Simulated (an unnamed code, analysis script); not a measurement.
## Easy axis and orbital moments of a free-standing triangular Ru monolayer, spacing 2.904 Å: starting state

unnamed code; unnamed-code DFT, two collinear spin channels, from typed moments; PBE, PAW set soft_1; PAW set soft_1.

A collinear run comes first: it shows whether moments survive, and how large they are.

Input file input.yaml:

```yaml
crystal:
  lattice:
    - [2.904, 0.0, 0.0]
    - [-1.452, 2.514938, 0.0]
    - [0.0, 0.0, 14.0]
  atoms:
    - { symbol: Ru, position: [0.0, 0.0, 0.5], spin: 1.5 }
magnetization:
  spin_polarized: true
kpoints:
  mp_grid: { grid: [11, 11, 1] }
hamiltonian:
  xc: pbe
  pseudopotentials: { kind: paw, paw: { folder: soft_1 } }
scf:
  occupations: { method: fermi_dirac, width: 0.05 }
  max_iter: 120
  convergence: { dr2_threshold: 1.0e-08 }
  lower_state_search: "off"
output:
  write_density: true
  write_potential: true
  elf: true
  volumetric_format: npy
```

On the command line:

```
dft run input.yaml --threads 4 --pin off --max-ram 8192MiB --backend cpu --events-out ev --progress --plain --runs-dir out
```

Q: Predict the spin moment in the atom's sphere.

The site moments add up to 2.02 μB, near the cell's 2.26 μB; the rest lies between the atoms.

Valence density in the ca plane at fractional y = 0.000, with atoms of Ru within 0.2 Å of it. It is the smooth field of the valence electrons, not physical close to the nuclei.

ELF in the ca plane at fractional y = 0.000, with atoms of Ru within 0.2 Å of it.

Spin moment in the atom's sphere by atom:

| atom | spin moment in the atom's sphere (μB) |
| --- | --- |
| Ru1 | 2.02 |

Spin density in the ca plane at fractional y = 0.000, with atoms of Ru within 0.2 Å of it.

Ten even steps from '0' (0.0 e/Å³) to '9' (1.0 e/Å³), each cell a mean:
```
0000000000000000026777410000000000000000
0000000000000000012333100000000000000000
0000000000000000000000000000000000000000
0000000000000000000000000000000000000000
0000000000000000000000000000000000000000
0000000000000000001121100000000000000000
0000000000000000024555310000000000000000
0000000000000000037999610000000000000000
```
Columns run along c (14.0 Å), rows up along a (2.9 Å). Atoms in or near the plane, at fractional coordinates: Ru at (0.50, 0.00).

Values in units of 1e0 e/Å³, 5 rows by 16 columns, each cell a mean:
```
0.0 0.0 0.0 0.0 0.0 0.0 0.1 3.8 5.5 0.3 0.0 0.0 0.0 0.0 0.0 0.0
0.0 0.0 0.0 0.0 0.0 0.0 0.1 0.5 0.7 0.1 0.0 0.0 0.0 0.0 0.0 0.0
0.0 0.0 0.0 0.0 0.0 0.0 0.1 0.2 0.3 0.1 0.0 0.0 0.0 0.0 0.0 0.0
0.0 0.0 0.0 0.0 0.0 0.0 0.1 1.2 1.7 0.2 0.0 0.0 0.0 0.0 0.0 0.0
0.0 0.0 0.0 0.0 0.0 0.0 0.2 5.0 7.2 0.4 0.0 0.0 0.0 0.0 0.0 0.0
```
Columns run along c (14.0 Å), rows up along a (2.9 Å). Atoms in or near the plane, at fractional coordinates: Ru at (0.50, 0.00).

Values, 5 rows by 16 columns, each cell a mean:
```
0.00 0.00 0.00 0.00 0.01 0.06 0.19 0.52 0.56 0.24 0.08 0.01 0.00 0.00 0.00 0.00
0.00 0.00 0.00 0.00 0.01 0.06 0.18 0.29 0.31 0.20 0.08 0.01 0.00 0.00 0.00 0.00
0.00 0.00 0.00 0.00 0.01 0.06 0.19 0.27 0.27 0.22 0.08 0.01 0.00 0.00 0.00 0.00
0.00 0.00 0.00 0.00 0.01 0.06 0.18 0.37 0.42 0.21 0.08 0.01 0.00 0.00 0.00 0.00
0.00 0.00 0.00 0.00 0.01 0.06 0.19 0.54 0.56 0.26 0.08 0.01 0.00 0.00 0.00 0.00
```
Columns run along c (14.0 Å), rows up along a (2.9 Å). Atoms in or near the plane, at fractional coordinates: Ru at (0.50, 0.00).

Wall times in the study that this comes from, which may hold more runs than are used here (unnamed code, Ru, 1 atom, cutoff 420 eV), on shared hosts:

| run | level | k-mesh | hardware | runs | wall time |
| --- | --- | --- | --- | --- | --- |
| SCF | PBE, spin-polarised | 11×11×1 | 4 threads of Arm Neoverse V1 | 1 | 1.3 s |
| SCF, from a saved state | PBE, spin-polarised | 21×21×1 | 4 threads of Arm Neoverse V1 | 1 | 2 s |
| SCF | PBE, spin-orbit | 14×14×1 | 1 thread of Arm Neoverse V1 | 4 | 27 to 66 s each |
| SCF | PBE, spin-orbit | 21×21×1 | 1 thread of Arm Neoverse V1 | 8 | 39 s to 2.2 min each |
| SCF and magnetic anisotropy, from a saved state | PBE, spin-polarised | 21×21×1 | 1 thread of Arm Neoverse V1 | 1 | 60 s |
| SCF | PBE, spin-orbit | 28×28×1 | 1 thread of Arm Neoverse V1 | 4 | 94 s to 6 min each |
| SCF | PBE, spin-orbit | 37×37×1 | 1 thread of Arm Neoverse V1 | 4 | 1.8 to 7.3 min each |

Each time is that of one step. Some steps read the files of earlier runs, which need not all be listed here.

[Logs and program files are shortened in this print: banners, set-up blocks, solver, clock and traceback lines can be left out without a mark of their own.]

[Logs are printed without paths, hosts, clocks, repeated set-up lines and the standing remarks that a program may print on its own settings, such as how far it seeks lower states.]

[Hosts, paths, dates, database ids (printed as entryN), source tags and the programs' standing remarks are cut or masked in the printed files.]
